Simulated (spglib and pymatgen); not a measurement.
# Na₃CaPCO₇: one structure

The cell below is in an arbitrary setting: basis, origin, orientation and order of atoms are not standard.

```
CELL_PARAMETERS angstrom
     -5.27939     0.00000     0.00000
     -5.31178     0.00000     9.19066
      5.27939     7.08857     0.00000
ATOMIC_POSITIONS crystal
  C  0.97989 0.17766 0.06848
  C  0.06369 0.06446 0.56848
  Ca 0.63839 0.48226 0.06848
  Ca 0.40519 0.75986 0.56848
  Na 0.52169 0.37966 0.32518
  Na 0.61529 0.03746 0.06848
  Na 0.42829 0.20466 0.56848
  Na 0.52189 0.86246 0.31178
  Na 0.00829 0.37966 0.81178
  Na 0.03529 0.86246 0.82518
  O  0.90349 0.68756 0.56848
  O  0.14109 0.03736 0.06848
  O  0.94169 0.98326 0.56848
  O  0.33899 0.44116 0.74518
  O  0.69479 0.23936 0.06848
  O  0.45329 0.53456 0.56848
  O  0.10189 0.25886 0.06848
  O  0.90249 0.20476 0.56848
  O  0.14009 0.55456 0.06848
  O  0.59029 0.70756 0.06848
  O  0.98559 0.44116 0.39178
  O  0.34879 0.00276 0.56848
  O  0.05799 0.80096 0.24518
  O  0.70459 0.80096 0.89178
  P  0.16509 0.52786 0.56848
  P  0.87849 0.71426 0.06848
```

Question: Reduce this cell to its standard setting and name the space group.

Answer: Monoclinic, point group 2/m, Pearson symbol mP26; the primitive cell holds 26 atoms. Sites, in one of the equivalent choices of origin:

Space group P2₁/m (No. 11); a = 5.2794 Å, b = 7.0886 Å, c = 9.1907 Å, α = 90.00°, β = 90.20°, γ = 90.00°

```json
[
 {"atom": "Na", "site": "2e", "symmetry": "m", "x": "0.2401", "y": "0.2500", "z": "0.9164"},
 {"atom": "Na", "site": "4f", "symmetry": "1", "x": "0.2482", "y": "0.5067", "z": "0.2586"},
 {"atom": "Ca", "site": "2e", "symmetry": "m", "x": "0.7722", "y": "0.2500", "z": "0.3612"},
 {"atom": "P", "site": "2e", "symmetry": "m", "x": "0.3001", "y": "0.2500", "z": "0.5932"},
 {"atom": "C", "site": "2e", "symmetry": "m", "x": "0.7353", "y": "0.2500", "z": "0.0566"},
 {"atom": "O", "site": "2e", "symmetry": "m", "x": "0.2856", "y": "0.7500", "z": "0.0837"},
 {"atom": "O", "site": "2e", "symmetry": "m", "x": "0.9587", "y": "0.2500", "z": "0.1183"},
 {"atom": "O", "site": "2e", "symmetry": "m", "x": "0.5321", "y": "0.2500", "z": "0.1378"},
 {"atom": "O", "site": "4f", "symmetry": "1", "x": "0.2106", "y": "0.0733", "z": "0.6799"},
 {"atom": "O", "site": "2e", "symmetry": "m", "x": "0.5950", "y": "0.2500", "z": "0.5865"},
 {"atom": "O", "site": "2e", "symmetry": "m", "x": "0.1982", "y": "0.2500", "z": "0.4335"}
]
```

The structure is the DFT-relaxed one (GGA, GGA+U or r2SCAN) of Materials Project entry mp-767552. (spglib and pymatgen; tolerance 0.01 Å.)
